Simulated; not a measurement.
Trial structure: Al(Me)2(OH2), ligands placed rigidly round Al1: trigonal pyramidal.

```xyz
12

Al    -0.0989    -0.1148     1.1229
C      1.6361    -0.1148     0.0388
H      1.9806    -1.1213    -0.2347
H      2.4396     0.3133     0.6505
H      1.6221     0.4710    -0.8894
C     -0.9696     1.3932     0.0349
H     -1.0722     1.1969    -1.0414
H     -0.4340     2.3477     0.1273
H     -1.9835     1.5911     0.3963
O     -0.9797    -1.6404     0.0222
H     -0.6345    -2.0644    -0.7696
H     -1.5062    -2.2577     0.5422
```
Charge 0, spin multiplicity 2.

Level of theory: PBE0/def2-TZVP, unrestricted.

After 17 energy evaluations the energy has fallen by 11.8 kcal/mol and the intended bonds are there, in a shape that is pyramidal, angles summing to 315°. The end point (C1): minimum.

Final geometry:
Bond lengths (Å): Al1–C2 1.983, Al1–C6 1.976, Al1–O10 2.079, C2–H3 1.095, C2–H4 1.095, C2–H5 1.098, C6–H7 1.096, C6–H8 1.095, C6–H9 1.094, O10–H11 0.965, O10–H12 0.964; angles (°): C2–Al1–C6 118.4, C2–Al1–O10 95.4, C6–Al1–O10 101.0, Al1–C2–H3 113.9, Al1–C2–H4 110.3, Al1–C2–H5 111.3, H3–C2–H4 106.3, H3–C2–H5 108.0, H4–C2–H5 106.6, Al1–C6–H7 110.9, Al1–C6–H8 110.5, Al1–C6–H9 113.1, H7–C6–H8 107.4, H7–C6–H9 107.9, H8–C6–H9 106.9, Al1–O10–H11 109.7, Al1–O10–H12 110.9, H11–O10–H12 107.0.

At the end point <S²> = 0.75. Bonds are judged by distance (1.2 times the sum of covalent radii, 1.32 for bridging hydrogen, 1.5 where pieces are held stiffly; atoms across a flat four-ring of two O, N, S or halogen bridges, and doubly bridged s-block atoms, are not joined).
